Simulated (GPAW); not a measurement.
# Magnetic state of Fe2 V2 Fe2 110 from several starts

A self-consistent run ends on one state, which hangs on the start. Several orders of Fe2 V2 Fe2 110 are started in GPAW and their energies compared.

Method: PBE; plane waves with GPAW's PAW setups, scalar-relativistic, in GPAW 26.7.0.

## Step 1: Set-up

The cell holds 6 atoms: 4 Fe and 2 V. Its edges and angles: a = 2.619 Å, b = 2.619 Å, c = 21.752 Å, α = 90.0°, β = 90.0°, γ = 109.5°. ideal sites on the substrate's mesh, layer spacings from atomic volumes, unrelaxed, 12 A of vacuum. Vacuum lies along c.

## Step 2: Order 1, typed as ferro ++++

The parallel start comes first: it fits the smallest cell, keeps the most symmetry and shows whether parallel moments form.

Input file order1.py:

```python
import json
import numpy as np
from ase import Atoms
from ase.parallel import paropen, parprint
from gpaw import GPAW

atoms = Atoms(['Fe', 'Fe', 'V', 'V', 'Fe', 'Fe'],
    cell=[[1.512, -2.138291, 0.0],
         [1.512, 2.138291, 0.0],
         [0.0, 0.0, 21.752263]],
    scaled_positions=[[0.0, 0.0, 0.275833],
         [0.5, 0.5, 0.359727],
         [0.0, 0.0, 0.450837],
         [0.5, 0.5, 0.549163],
         [0.0, 0.0, 0.640273],
         [0.5, 0.5, 0.724167]],
    pbc=True,
    magmoms=[2.6, 2.6, 0.0, 0.0, 2.6, 2.6])
atoms.calc = GPAW(mode={'name': 'pw', 'ecut': 450},
    xc='PBE',
    kpts={'size': (20, 20, 1), 'gamma': True},
    occupations={'name': 'fermi-dirac', 'width': 0.05},
    convergence={'density': 1e-05, 'energy': 1e-05},
    maxiter=200,
    mixer={'name': 'pulay', 'beta': 0.03, 'nmaxold': 8, 'weight': 100},
    symmetry={'tolerance': 1e-4},
    txt='order1.txt')
e = atoms.get_potential_energy(force_consistent=True)
res = {'free_energy': e, 'energy_sigma0': atoms.get_potential_energy(), 'fermi_energy': atoms.calc.get_fermi_level()}
res['moments'] = atoms.get_magnetic_moments().tolist()
res['total'] = atoms.get_magnetic_moment()
parprint('site moments (muB):', np.round(res['moments'], 3))
parprint(f"total moment: {res['total']:.3f} muB")
parprint(f'free energy: {e:.6f} eV')
atoms.calc.write('order1.gpw')
with paropen('results.json', 'w') as f:
    json.dump(res, f)
```

Launch:

```sh
OMP_NUM_THREADS=1 mpirun -n 4 gpaw python order1.py > order1.log
```

Numbers of over 12 decimals in the logs are rounded to 6 here.

The program printed:

```text
site moments (muB): [ 2.714  2.063 -0.382 -0.382  2.063  2.714]
total moment: 8.761 muB
free energy: -51.200252 eV

--- order1.txt ---
Input parameters:
  mode=PW(ecut=450),
  convergence={'density': 1e-05, 'energy': 1e-05},
  kpts=MonkhorstPack(size=(20, 20, 1), gamma=True),
  maxiter=200,
  mixer=Pulay(name='pulay', nmaxold=8, beta=0.03, weight=100, sigma=0.015, g_ss=None),
  occupations=Occupations(name='fermi-dirac', width=0.05),
  symmetry=Symmetry(tolerance=0.0001),
  xc=XC(name='PBE')

Diagonalizing LCAO Hamiltonian
Converting LCAO to pw mode

           Fe

       Fe

           V

       V

           Fe

       Fe

Atoms  # Å, Bohr magnetons
|   | symbol |        x |        y |         z |    initial magnetic moments |
|---|--------|----------|----------|-----------|-----------------------------|
| 0 |     Fe | 0.000000 | 0.000000 |  5.999992 | ( 0.0000,  0.0000,  2.6000) |
| 1 |     Fe | 1.512000 | 0.000000 |  7.824876 | ( 0.0000,  0.0000,  2.6000) |
| 2 |      V | 0.000000 | 0.000000 |  9.806725 | ( 0.0000,  0.0000,  0.0000) |
| 3 |      V | 1.512000 | 0.000000 | 11.945538 | ( 0.0000,  0.0000,  0.0000) |
| 4 |     Fe | 0.000000 | 0.000000 | 13.927387 | ( 0.0000,  0.0000,  2.6000) |
| 5 |     Fe | 1.512000 | 0.000000 | 15.752271 | ( 0.0000,  0.0000,  2.6000) |

Unit cell  # Å
| periodic |        x |         y |         z |   lengths |     angles |
|----------|----------|-----------|-----------|-----------|------------|
|      yes | 1.512000 | -2.138291 |  0.000000 |  2.618861 |  90.000000 |
|      yes | 1.512000 |  2.138291 |  0.000000 |  2.618861 |  90.000000 |
|      yes | 0.000000 |  0.000000 | 21.752263 | 21.752263 | 109.471223 |

Number of symmetries: 4

BZ-sampling:
  Number of BZ points: 400
  Number of IBZ points: 111

  Monkhorst-Pack size: [20, 20, 1]
  Monkhorst-Pack shift: [0.025, 0.025, 0.0]

K-points  # in reciprocal-cell coordinates
|     |                                coordinates |     weight |
|-----|--------------------------------------------|------------|
|   0 | ( -0.00000000,  -0.00000000,   0.00000000) | 0.00250000 |
|   1 | (  0.05000000,  -0.05000000,   0.00000000) | 0.00500000 |
|   2 | (  0.05000000,  -0.00000000,   0.00000000) | 0.01000000 |
|   3 | (  0.05000000,   0.05000000,   0.00000000) | 0.00500000 |
|   4 | (  0.10000000,  -0.10000000,   0.00000000) | 0.00500000 |
|   5 | (  0.10000000,  -0.05000000,   0.00000000) | 0.01000000 |
|   6 | (  0.10000000,  -0.00000000,   0.00000000) | 0.01000000 |
|   7 | (  0.10000000,   0.05000000,   0.00000000) | 0.01000000 |
|   8 | (  0.10000000,   0.10000000,   0.00000000) | 0.00500000 |
|   9 | (  0.15000000,  -0.15000000,   0.00000000) | 0.00500000 |
| ... |                                            |            |
| 110 | (  0.50000000,   0.50000000,   0.00000000) | 0.00250000 |

Plane wave coefficients: 3109
Cutoff: 450.000000 eV

Spin-components: 2 (collinear spins)
Bands:           46
Projectors:      36
Spin-degeneracy: 1
Datatype:        complex128

Parallelization:
  kpt:    4
  domain: 1
  band:   1

Density:
  Valence electrons: 58.0
  Components: 2
  Grid points: [ 14  14 108]
  Charge: 0.0  # |e|

Potential:
  Grid points: [ 14  14 108]

species:
  Fe:
    name:    Iron
    Z:       26.0
    valence: 8
    core:    18
    charge:  0.0  # [|e|]
    compensation charges:
      type: gauss
      rc: 0.33  # [Å]
      lmax: 2
    cutoffs:
      filter: 2.06  # [Å]
      core: 2.67  # [Å]
    projectors
    | kind |    occ | energy [eV] | rcut [Å] |
    |------|--------|-------------|----------|
    |   4s |  2.000 |      -5.291 |    1.164 |
    |   4p |  0.000 |      -1.326 |    1.058 |
    |   3d |  6.000 |      -7.505 |    1.058 |
    |    s |        |      21.920 |    1.164 |
    |    p |        |      25.885 |    1.058 |
    |    d |        |      19.706 |    1.058 |

    Using partial waves for Fe as LCAO basis

  V:
    name:    Vanadium
    Z:       23.0
    valence: 13
    core:    10
    charge:  0.0  # [|e|]
    compensation charges:
      type: gauss
      rc: 0.37  # [Å]
      lmax: 2
    cutoffs:
      filter: 2.14  # [Å]
      core: 0.96  # [Å]
    projectors
    | kind |    occ | energy [eV] | rcut [Å] |
    |------|--------|-------------|----------|
    |   3s |  2.000 |     -70.222 |    1.254 |
    |   4s |  2.000 |      -4.702 |    1.254 |
    |   3p |  6.000 |     -44.043 |    1.281 |
    |   4p |  0.000 |      -1.444 |    1.281 |
    |   3d |  3.000 |      -5.164 |    1.169 |
    |    d |        |      22.047 |    1.169 |

    Using partial waves for V as LCAO basis

Reference energy: -190118.809524  # eV

eigensolver:
  PPCG
  Converge bands: occupied
  niter=2

density mixing:
  Pulay-Mixer
  Linear mixing parameters: 0.03
  Old densities: 8
  Fourier metric: weight=100, sigma=0.015

occupation numbers:
  Fermi-Dirac:
    width: 0.0500  # eV

poisson solver:
  ecut: 3600.000000  # eV

xc functional:
  name: PBE with 2 nearest neighbor stencil

convergence criteria:
- Maximum integral of absolute [dens]ity change: 1e-05 electrons / valence electron
- Maximum [total energy] change in last 3 cyles: 1e-05 eV / valence electron
- Maximum integral of absolute [eigenst]ate change: 4e-08 eV^2 / valence electron
maximum number of iterations: 200

SCF iterations
|iter     |      energy | eigst |  dens |  magmom |
|---------|-------------|-------|-------|---------|
|iter:   1|       0s |  -54.381324 | +0.55 |       | +10.4230|
|iter:   2|      13s |  -53.651012 | -0.82 | -0.84 | +10.4351|
|iter:   3|      26s |  -52.033770 | -1.56 | -0.83 | +10.4029|
|iter:   4|      39s |  -51.678577 | -2.09 | -1.00 | +10.3567|
|iter:   5|      52s |  -50.864348 | -0.94 | -1.03 | +10.0723|
|iter:   6|      66s |  -50.848111 | -2.23 | -1.28 | +10.0450|
|iter:   7|      79s |  -50.844551 | -2.81 | -1.32 | +10.1190|
|iter:   8|      92s |  -50.918355 | -1.98 | -1.27 |  +9.8405|
|iter:   9|     105s |  -50.924964 | -3.40 | -1.42 |  +9.8314|
|iter:  10|     119s |  -50.936296 | -3.62 | -1.42 |  +9.8143|
[... 39 iterations left out ...]
|iter:  50|     586s |  -51.175193c| -8.14c| -4.46 |  +8.7625|
|iter:  51|     592s |  -51.175194c| -8.03c| -4.50 |  +8.7624|
|iter:  52|     598s |  -51.175194c| -8.51c| -4.58 |  +8.7623|
|iter:  53|     604s |  -51.175198c| -7.88c| -4.58 |  +8.7618|
|iter:  54|     610s |  -51.175199c| -8.14c| -4.74 |  +8.7616|
|iter:  55|     616s |  -51.175199c| -8.42c| -4.79 |  +8.7616|
|iter:  56|     622s |  -51.175199c| -8.72c| -4.81 |  +8.7616|
|iter:  57|     628s |  -51.175200c| -8.61c| -4.86 |  +8.7615|
|iter:  58|     634s |  -51.175200c| -8.66c| -4.92 |  +8.7615|
|iter:  59|     640s |  -51.175201c| -8.55c| -5.02c|  +8.7614|

Converged in 59 steps
Energy contributions relative to reference atoms: (reference = -190118.809524)

Energy contributions:
  Kinetic:          19.128730
  Coulomb:         -17.660254
  Zero:              0.842852
  External:          0.000000
  Xc:              -53.461479
  Entropy:          -0.050101
  Spinorbit:         0.000000
  ----------------------------
  Free energy:     -51.200252
  Extrapolated:    -51.175201

dipole moment: (-22.098233, 0.000000, -0.000428)  # |e|*Ang

Total magnetic moment: (0.000000, 0.000000, 8.761377)

Local magnetic moments
|        x |        y |         z |
|----------|----------|-----------|
| 0.000000 | 0.000000 |  2.713709 |  # Fe   0
| 0.000000 | 0.000000 |  2.063249 |  # Fe   1
| 0.000000 | 0.000000 | -0.382153 |  # V    2
| 0.000000 | 0.000000 | -0.382152 |  # V    3
| 0.000000 | 0.000000 |  2.063249 |  # Fe   4
| 0.000000 | 0.000000 |  2.713709 |  # Fe   5

Fermi level: 3.133
Eigenvalues  # (at kpt = [-0.000, -0.000, 0.000])
| band index |      eig [eV] | occ [0-1] |      eig [eV] | occ [0-1] |
|------------|---------------|-----------|---------------|-----------|
|          0 |       -60.660 |     1.000 |       -61.020 |     1.000 |
|        ... |               |           |               |           |
|         23 |         1.465 |     1.000 |         3.053 |     0.831 |
|         24 |         1.610 |     1.000 |         3.054 |     0.831 |
|         25 |         1.610 |     1.000 |         3.085 |     0.724 |
|         26 |         1.802 |     1.000 |         3.187 |     0.256 |
|         27 |         1.916 |     1.000 |         3.923 |     0.000 |
|         28 |         1.927 |     1.000 |         4.024 |     0.000 |
|         29 |         1.928 |     1.000 |         4.334 |     0.000 |
|         30 |         2.214 |     1.000 |         4.338 |     0.000 |
|         31 |         2.327 |     1.000 |         4.367 |     0.000 |
|         32 |         2.498 |     1.000 |         4.413 |     0.000 |
|         33 |         2.536 |     1.000 |         4.531 |     0.000 |
|         34 |         2.626 |     1.000 |         4.650 |     0.000 |
|         35 |         3.215 |     0.162 |         4.672 |     0.000 |
|         36 |         3.557 |     0.000 |         4.733 |     0.000 |
|         37 |         3.899 |     0.000 |         4.734 |     0.000 |
|        ... |               |           |               |           |
|         45 |         7.298 |     0.000 |         7.375 |     0.000 |

No gap
No difference between direct/indirect transitions
```

The job ended after 11 min (4 MPI ranks of Arm Neoverse V1, shared host; peak memory 1.4 GiB).

Spin moment in the augmentation sphere by atom:

```csv
atom,spin moment in the augmentation sphere (μB)
Fe1,2.71
Fe2,2.06
V3,-0.38
V4,-0.38
Fe5,2.06
Fe6,2.71
```

This step gave:

| Item | Value |
| --- | --- |
| magnetization | 8.761 μB |
| final state | ferrimagnetic |

After 59 cycles the largest moment stands at 2.71 μB.

## Step 3: Start 2: antiferro ++--

Another pattern of signs weighs the neighbour shells otherwise.

order2.py is the script of step 2 with these lines changed:

```diff
@@ -17,3 +17,3 @@
     pbc=True,
-    magmoms=[2.6, 2.6, 0.0, 0.0, 2.6, 2.6])
+    magmoms=[2.6, 2.6, 0.0, 0.0, -2.6, -2.6])
 atoms.calc = GPAW(mode={'name': 'pw', 'ecut': 450},
@@ -26,3 +26,3 @@
     symmetry={'tolerance': 1e-4},
-    txt='order1.txt')
+    txt='order2.txt')
 e = atoms.get_potential_energy(force_consistent=True)
@@ -34,3 +34,3 @@
 parprint(f'free energy: {e:.6f} eV')
-atoms.calc.write('order1.gpw')
+atoms.calc.write('order2.gpw')
 with paropen('results.json', 'w') as f:
```

Launch:

```sh
OMP_NUM_THREADS=1 mpirun -n 4 gpaw python order2.py > order2.log
```

The program printed:

```text
site moments (muB): [ 2.716  2.094 -0.317  0.317 -2.094 -2.716]
total moment: -0.000 muB
free energy: -51.192617 eV

--- order2.txt ---
Input parameters:
  mode=PW(ecut=450),
  convergence={'density': 1e-05, 'energy': 1e-05},
  kpts=MonkhorstPack(size=(20, 20, 1), gamma=True),
  maxiter=200,
  mixer=Pulay(name='pulay', nmaxold=8, beta=0.03, weight=100, sigma=0.015, g_ss=None),
  occupations=Occupations(name='fermi-dirac', width=0.05),
  symmetry=Symmetry(tolerance=0.0001),
  xc=XC(name='PBE')

Diagonalizing LCAO Hamiltonian
Converting LCAO to pw mode

           Fe

       Fe

           V

       V

           Fe

       Fe

Atoms  # Å, Bohr magnetons
|   | symbol |        x |        y |         z |    initial magnetic moments |
|---|--------|----------|----------|-----------|-----------------------------|
| 0 |     Fe | 0.000000 | 0.000000 |  5.999992 | ( 0.0000,  0.0000,  2.6000) |
| 1 |     Fe | 1.512000 | 0.000000 |  7.824876 | ( 0.0000,  0.0000,  2.6000) |
| 2 |      V | 0.000000 | 0.000000 |  9.806725 | ( 0.0000,  0.0000,  0.0000) |
| 3 |      V | 1.512000 | 0.000000 | 11.945538 | ( 0.0000,  0.0000,  0.0000) |
| 4 |     Fe | 0.000000 | 0.000000 | 13.927387 | ( 0.0000,  0.0000, -2.6000) |
| 5 |     Fe | 1.512000 | 0.000000 | 15.752271 | ( 0.0000,  0.0000, -2.6000) |

Unit cell  # Å
| periodic |        x |         y |         z |   lengths |     angles |
|----------|----------|-----------|-----------|-----------|------------|
|      yes | 1.512000 | -2.138291 |  0.000000 |  2.618861 |  90.000000 |
|      yes | 1.512000 |  2.138291 |  0.000000 |  2.618861 |  90.000000 |
|      yes | 0.000000 |  0.000000 | 21.752263 | 21.752263 | 109.471223 |

Number of symmetries: 4

BZ-sampling:
  Number of BZ points: 400
  Number of IBZ points: 111

  Monkhorst-Pack size: [20, 20, 1]
  Monkhorst-Pack shift: [0.025, 0.025, 0.0]

Plane wave coefficients: 3109
Cutoff: 450.000000 eV

Spin-components: 2 (collinear spins)
Bands:           39
Projectors:      36
Spin-degeneracy: 1
Datatype:        complex128

Parallelization:
  kpt:    4
  domain: 1
  band:   1

Density:
  Valence electrons: 58.0
  Components: 2
  Grid points: [ 14  14 108]
  Charge: 0.0  # |e|

Potential:
  Grid points: [ 14  14 108]

[... setups left out ...]
Reference energy: -190118.809524  # eV

eigensolver:
  PPCG
  Converge bands: occupied
  niter=2

density mixing:
  Pulay-Mixer
  Linear mixing parameters: 0.03
  Old densities: 8
  Fourier metric: weight=100, sigma=0.015

occupation numbers:
  Fermi-Dirac:
    width: 0.0500  # eV

poisson solver:
  ecut: 3600.000000  # eV

xc functional:
  name: PBE with 2 nearest neighbor stencil

convergence criteria:
- Maximum integral of absolute [dens]ity change: 1e-05 electrons / valence electron
- Maximum [total energy] change in last 3 cyles: 1e-05 eV / valence electron
- Maximum integral of absolute [eigenst]ate change: 4e-08 eV^2 / valence electron
maximum number of iterations: 200

SCF iterations
|iter     |      energy | eigst |  dens |  magmom |
|---------|-------------|-------|-------|---------|
|iter:   1|       0s |  -54.382156 | +0.56 |       |  -0.0000|
|iter:   2|      11s |  -53.639063 | -0.28 | -0.84 |  -0.0000|
|iter:   3|      22s |  -52.018125 | -1.11 | -0.84 |  +0.0000|
|iter:   4|      33s |  -51.689984 | -1.78 | -1.01 |  -0.0000|
|iter:   5|      44s |  -50.841184 | -0.53 | -1.05 |  +0.0000|
|iter:   6|      55s |  -50.859979 | -2.07 | -1.32 |  +0.0000|
|iter:   7|      66s |  -50.864271 | -2.72 | -1.33 |  -0.0000|
|iter:   8|      78s |  -51.016152 | -1.59 | -1.33 |  -0.0000|
|iter:   9|      89s |  -50.993300 | -1.89 | -1.36 |  +0.0000|
|iter:  10|     100s |  -50.921892 | -1.77 | -1.45 |  -0.0000|
[... 47 iterations left out ...]
|iter:  58|     597s |  -51.164723c| -7.54c| -4.46 |  -0.0000|
|iter:  59|     603s |  -51.164723c| -7.56c| -4.53 |  -0.0000|
|iter:  60|     608s |  -51.164723c| -8.10c| -4.53 |  -0.0000|
|iter:  61|     613s |  -51.164723c| -7.56c| -4.54 |  -0.0000|
|iter:  62|     618s |  -51.164723c| -7.97c| -4.60 |  -0.0000|
|iter:  63|     623s |  -51.164723c| -8.00c| -4.74 |  -0.0000|
|iter:  64|     628s |  -51.164723c| -8.24c| -4.79 |  -0.0000|
|iter:  65|     633s |  -51.164723c| -8.03c| -4.83 |  -0.0000|
|iter:  66|     638s |  -51.164723c| -7.88c| -4.93 |  -0.0000|
|iter:  67|     643s |  -51.164723c| -8.13c| -5.08c|  -0.0000|

Converged in 67 steps
Energy contributions relative to reference atoms: (reference = -190118.809524)

Energy contributions:
  Kinetic:          19.728942
  Coulomb:         -18.069987
  Zero:              0.840743
  External:          0.000000
  Xc:              -53.636527
  Entropy:          -0.055787
  Spinorbit:         0.000000
  ----------------------------
  Free energy:     -51.192617
  Extrapolated:    -51.164723

dipole moment: (-22.093211, -0.000000, -0.000428)  # |e|*Ang

Total magnetic moment: (0.000000, 0.000000, -0.000000)

Local magnetic moments
|        x |        y |         z |
|----------|----------|-----------|
| 0.000000 | 0.000000 |  2.715804 |  # Fe   0
| 0.000000 | 0.000000 |  2.093608 |  # Fe   1
| 0.000000 | 0.000000 | -0.316933 |  # V    2
| 0.000000 | 0.000000 |  0.316933 |  # V    3
| 0.000000 | 0.000000 | -2.093609 |  # Fe   4
| 0.000000 | 0.000000 | -2.715804 |  # Fe   5

Fermi level: 3.119
Eigenvalues  # (at kpt = [-0.000, -0.000, 0.000])
| band index |      eig [eV] | occ [0-1] |      eig [eV] | occ [0-1] |
|------------|---------------|-----------|---------------|-----------|
|          0 |       -60.914 |     1.000 |       -60.914 |     1.000 |
|        ... |               |           |               |           |
|         22 |         1.919 |     1.000 |         1.919 |     1.000 |
|         23 |         2.219 |     1.000 |         2.219 |     1.000 |
|         24 |         2.325 |     1.000 |         2.325 |     1.000 |
|         25 |         2.520 |     1.000 |         2.520 |     1.000 |
|         26 |         2.638 |     1.000 |         2.638 |     1.000 |
|         27 |         2.900 |     0.988 |         2.900 |     0.988 |
|         28 |         2.962 |     0.959 |         2.962 |     0.959 |
|         29 |         3.041 |     0.827 |         3.041 |     0.827 |
|         30 |         3.214 |     0.131 |         3.214 |     0.131 |
|         31 |         3.331 |     0.014 |         3.331 |     0.014 |
|         32 |         3.954 |     0.000 |         3.954 |     0.000 |
|         33 |         4.149 |     0.000 |         4.149 |     0.000 |
|         34 |         4.359 |     0.000 |         4.359 |     0.000 |
|         35 |         4.384 |     0.000 |         4.384 |     0.000 |
|         36 |         4.513 |     0.000 |         4.513 |     0.000 |
|         37 |         4.723 |     0.000 |         4.723 |     0.000 |
|         38 |         4.743 |     0.000 |         4.744 |     0.000 |

No gap
No difference between direct/indirect transitions
```

The job ended after 11 min (4 MPI ranks; peak memory 1.3 GiB).

Spin moment in the augmentation sphere by atom:

```csv
atom,spin moment in the augmentation sphere (μB)
Fe1,2.72
Fe2,2.09
V3,-0.32
V4,0.32
Fe5,-2.09
Fe6,-2.72
```

Read from the output:

| Item | Value |
| --- | --- |
| magnetization | 0 μB |
| final state | antiferromagnetic |

It lies 1.91 meV a seeded atom over the first start, and its largest moment is 2.72 μB against 2.71 μB.

## Step 4: Ranking

These are free energies at a smearing of 0.05 eV, so its entropy term is in the differences. They are divided by the number of seeded atoms, so that cells of unlike size compare.

Orders:

```csv
start,final state,typed order kept,energy over the lowest (meV a seeded atom),largest site moment (μB),net moment (μB a primitive cell),mesh matched,CPU time (s)
ferro ++++,ferrimagnetic,yes,0,2.714,8.761,yes,2648
antiferro ++--,antiferromagnetic,yes,1.909,2.716,0,yes,2652
```

## Step 5: Results

| Quantity | Value |
| --- | --- |
| lowest state found | ferrimagnetic (typed ferro ++++) |
| largest site moment | 2.71 μB |
| next state | antiferromagnetic, 1.91 meV a seeded atom higher |

The lowest state found is ferrimagnetic, reached from the start ferro ++++, with moments up to 2.71 μB. The two lowest states lie so close that the mesh, the functional or spin–orbit coupling could swap them. This is the lowest of 2 finished starts, no proof of the ground state.

[Logs and program files are shortened in this print: banners, set-up blocks, solver, clock and traceback lines can be left out without a mark of their own.]

[Logs are printed without paths, hosts, clocks, repeated set-up lines and the standing remarks that a program may print on its own settings, such as how far it seeks lower states.]

[Hosts, paths, dates, database ids (printed as entryN), source tags and the programs' standing remarks are cut or masked in the printed files.]

[Where a cell is said to come from a database of computed structures, the database is the Materials Project.]
